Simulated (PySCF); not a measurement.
Gas-phase reaction: SnF3 + 2 Cl = SnCl2 + 3 F

Method: PySCF energies plus ideal-gas RRHO corrections (1 bar). † marks an energy on the PBE0/def2-TZVP geometry and frequencies; other levels use their own. CCSD(T) freezes the core. Open shells (unrestricted): SnF3 (multiplicity 2), Cl (multiplicity 2, electronic degeneracy 6), F (multiplicity 2, electronic degeneracy 6); the rest are closed-shell singlets. Spin-orbit splitting is ignored; it lowers the true energy and changes the entropy of Cl, F. Sn: scalar-relativistic def2 core potential, no spin-orbit coupling. SnF3: computed as isolated molecules; such fragments, hydroxides, amides, oligomers or adducts are transient or little studied in the gas. CCSD(T) isn't extrapolated to the basis-set limit; its ΔH°(298 K) is 435.8 kJ in def2-SVP and 464.4 kJ in def2-TZVPP. The harmonic model lacks anharmonicity and excited electronic states, which grow with temperature; levels with a mode under 35 cm⁻¹ are left out. Soft modes under 120 cm⁻¹ make the harmonic entropy rough for SnCl2.

| level | ΔE electronic, kJ | ΔH°(298 K), kJ | ΔS°(298 K), J/K | ΔG°(1200 K), kJ |
|---|---|---|---|---|
| CCSD(T)/def2-SVP† | 441 | 436 | 135 | 273 |
| CCSD(T)/def2-TZVPP† | 470 | 464 | 135 | 302 |
| M06-2X/def2-TZVP† | 502 | 497 | 135 | 334 |
| PBE/def2-SVP | 502 | 497 | 132 | 338 |
| PBE/def2-TZVP† | 521 | 516 | 135 | 353 |
| PBE0/def2-SVP† | 421 | 416 | 135 | 253 |
| PBE0/def2-TZVP | 455 | 450 | 135 | 287 |
| ωB97M-V/def2-TZVP† | 475 | 470 | 135 | 307 |
| ωB97X-V/def2-TZVP† | 487 | 481 | 135 | 318 |
ΔH° is lowest at PBE0/def2-SVP† and highest at PBE/def2-TZVP†. No reference value is set beside these.
